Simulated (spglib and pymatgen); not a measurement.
Space group Pnma (No. 62); a = 10.6761 Å, b = 3.4317 Å, c = 4.9517 Å, α = 90.00°, β = 90.00°, γ = 90.00°

```json
[
 {"atom": "Tm", "site": "4c", "symmetry": ".m.", "x": "0.3559", "y": "0.2500", "z": "0.4029"},
 {"atom": "H", "site": "4c", "symmetry": ".m.", "x": "0.0990", "y": "0.2500", "z": "0.3653"},
 {"atom": "O", "site": "4c", "symmetry": ".m.", "x": "0.0665", "y": "0.2500", "z": "0.1776"},
 {"atom": "O", "site": "4c", "symmetry": ".m.", "x": "0.1903", "y": "0.2500", "z": "0.6556"}
]
```

List the strongest reflections for neutron radiation (λ = 1.5401 Å).

Simulated powder pattern, neutron, λ = 1.5401 Å (kinematic, ideal powder, no thermal factors, coherent scattering alone; the 30 strongest lines at most, above 1 %, up to 2θ = 90°):

| 2θ (°) | d (Å) | I/Imax (%) | hkl |
|---|---|---|---|
| 16.59 | 5.338 | 10 | (200) |
| 19.74 | 4.492 | 62 | (101) |
| 24.49 | 3.630 | 33 | (201) |
| 32.80 | 2.727 | 27 | (111) |
| 35.97 | 2.494 | 23 | (211) |
| 38.27 | 2.349 | 40 | (401) |
| 40.77 | 2.210 | 10 | (311) |
| 45.94 | 1.973 | 100 | (112) |
| 46.25 | 1.961 | 17 | (501) |
| 48.38 | 1.879 | 19 | (212) |
| 52.25 | 1.749 | 51 | (312) |
| 53.33 | 1.716 | 25 | (020) |
| 53.79 | 1.702 | 35 | (511) |
| 56.34 | 1.631 | 9.2 | (103) |
| 56.88 | 1.617 | 16 | (502) |
| 57.43 | 1.603 | 18 | (121) |
| 58.35 | 1.580 | 45 | (610) |
| 58.46 | 1.577 | 20 | (203) |
| 59.52 | 1.551 | 13 | (221) |
| 67.52 | 1.386 | 32 | (421) |
| 68.26 | 1.372 | 31 | (313) |
| 70.06 | 1.342 | 7.1 | (711) |
| 72.27 | 1.306 | 19 | (503) |
| 73.22 | 1.291 | 17 | (521) |
| 77.54 | 1.230 | 13 | (104) |
| 78.24 | 1.221 | 19 | (513) |
| 81.29 | 1.182 | 11 | (123) |
| 81.75 | 1.177 | 20 | (522) |
| 83.09 | 1.161 | 26 | (223) |
| 84.87 | 1.141 | 9.9 | (613) |

Coordinates from mp-754004 of the Materials Project (computed, not measured). Worked out with spglib and pymatgen to 0.01 Å.
